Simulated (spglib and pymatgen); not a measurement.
**LiErSe2 in I4₁/amd**

Space group I4₁/amd, origin choice 1 (No. 141); a = 5.6137 Å, b = 5.6137 Å, c = 11.4673 Å, α = 90.00°, β = 90.00°, γ = 90.00°

| atom | site | symmetry | x | y | z |
|---|---|---|---|---|---|
| Li | 4a | -4m2 | 0.0000 | 0.0000 | 0.0000 |
| Er | 4b | -4m2 | 0.0000 | 0.0000 | 0.5000 |
| Se | 8e | 2mm. | 0.0000 | 0.0000 | 0.2544 |

Question: Describe the stacking of atomic layers parallel to (101) and the surface mesh of an ideal cut.

Answer: Surface mesh 5.614 Å × 6.974 Å, angle 113.7°, area 35.84 Å². The stacking repeats (up to a lateral shift) every 5.042 Å. Layers (atoms within 0.1 Å grouped), per mesh:

```
layer  height (Å)  atoms  formal charge  gap to next (Å)
-----  ----------  -----  -------------  ---------------
1            0.01  Li Se             -1             1.26
2            1.27  Er Se             +1             1.24
3            2.51  Se Er             +1             1.26
4            3.77  Se Li             -1             1.28
```

With formal charges Li +1, Er +3, Se -2: the layers are charged, but a repeat unit that starts at layer 3 has no dipole, Tasker type II (non-polar for that cut).

Coordinates from mp-35205 of the Materials Project (computed, not measured). Analysis: spglib and pymatgen, 0.01 Å.
